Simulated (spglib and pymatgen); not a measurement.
Input:

```yaml
crystal:
  lattice:
    - [-3.96748, 3.96748, 5.33075]
    - [3.96748, -3.96748, 5.33075]
    - [3.96748, 3.96748, -5.33075]
  atoms:
    - { symbol: Be, position: [0.00000, 0.00000, 0.00000] }
    - { symbol: Be, position: [0.50000, 0.50000, 0.00000] }
    - { symbol: H, position: [0.66746, 0.01346, 0.90816] }
    - { symbol: H, position: [0.98654, 0.89470, 0.65400] }
    - { symbol: H, position: [0.10530, 0.75930, 0.09184] }
    - { symbol: H, position: [0.24070, 0.33254, 0.34600] }
    - { symbol: H, position: [0.16746, 0.25930, 0.65400] }
    - { symbol: H, position: [0.48654, 0.83254, 0.09184] }
    - { symbol: H, position: [0.60530, 0.51346, 0.34600] }
    - { symbol: H, position: [0.74070, 0.39470, 0.90816] }
    - { symbol: H, position: [0.84185, 0.11490, 0.19133] }
    - { symbol: H, position: [0.88510, 0.07643, 0.72695] }
    - { symbol: H, position: [0.92357, 0.65052, 0.80867] }
    - { symbol: H, position: [0.34948, 0.15815, 0.27305] }
    - { symbol: H, position: [0.34185, 0.15052, 0.72695] }
    - { symbol: H, position: [0.38510, 0.65815, 0.80867] }
    - { symbol: H, position: [0.42357, 0.61490, 0.27305] }
    - { symbol: H, position: [0.84948, 0.57643, 0.19133] }
    - { symbol: S, position: [0.25000, 0.75000, 0.50000] }
    - { symbol: S, position: [0.75000, 0.25000, 0.50000] }
    - { symbol: O, position: [0.81735, 0.06078, 0.03369] }
    - { symbol: O, position: [0.93922, 0.97291, 0.75657] }
    - { symbol: O, position: [0.02709, 0.78366, 0.96631] }
    - { symbol: O, position: [0.21634, 0.18265, 0.24343] }
    - { symbol: O, position: [0.31735, 0.28366, 0.75657] }
    - { symbol: O, position: [0.43922, 0.68265, 0.96631] }
    - { symbol: O, position: [0.52709, 0.56078, 0.24343] }
    - { symbol: O, position: [0.71634, 0.47291, 0.03369] }
    - { symbol: O, position: [0.41356, 0.95528, 0.71260] }
    - { symbol: O, position: [0.04472, 0.75732, 0.45828] }
    - { symbol: O, position: [0.24268, 0.70096, 0.28740] }
    - { symbol: O, position: [0.29904, 0.58644, 0.54172] }
    - { symbol: O, position: [0.91356, 0.20096, 0.45828] }
    - { symbol: O, position: [0.54472, 0.08644, 0.28740] }
    - { symbol: O, position: [0.74268, 0.45528, 0.54172] }
    - { symbol: O, position: [0.79904, 0.25732, 0.71260] }
```

**Question.** Determine the space group and list the independent atoms.

**Answer.** Tetragonal, point group -42m, Pearson symbol tI72; the primitive cell holds 36 atoms. Sites, in one of the equivalent choices of origin:

Space group I-4c2 (No. 120); a = b = 7.935 Å, c = 10.661 Å, α = β = γ = 90.00°

```
atom  site  symmetry       x       y       z
----  ----  --------  ------  ------  ------
Be      4b      -4..  0.0000  0.0000  0.0000
H      16i         1  0.2189  0.1271  0.1136
H      16i         1  0.0409  0.2322  0.1173
S       4c      -4..  0.0000  0.5000  0.2500
O      16i         1  0.1049  0.1386  0.0778
O      16i         1  0.4146  0.1272  0.1719
```

Coordinates from mp-23996 of the Materials Project (computed, not measured). (spglib and pymatgen; tolerance 0.01 Å.)
